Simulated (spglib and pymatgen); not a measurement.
CsOs2O9: monoclinic, a = 14.5118 Å, b = 5.6976 Å, c = 10.5678 Å, α = 90.00°, β = 110.30°, γ = 90.00°.

Question: Give the spacings of the planes (120) and (2 2 -1) and the angle between them.

Answer: d(120) = 2.788 Å, d(2 2 -1) = 2.629 Å, angle between normals 15.5°; both lie in the zone [-2 1 -2].

Question: Give the spacings of the planes (-1 1 0) and (-2 3 0) and the angle between them.

Answer: d(-1 1 0) = 5.256 Å, d(-2 3 0) = 1.829 Å, angle between normals 7.1°; both lie in the zone [0 0 -1].

Question: Compute d for (203) and (0 -2 3) and their interplanar angle.

Answer: d(203) = 2.635 Å, d(0 -2 3) = 2.157 Å, angle between normals 52.5°; both lie in the zone [3 -3 -2].

Structure: Materials Project mp-734596, relaxed with DFT. Analysis: spglib and pymatgen, 0.01 Å.
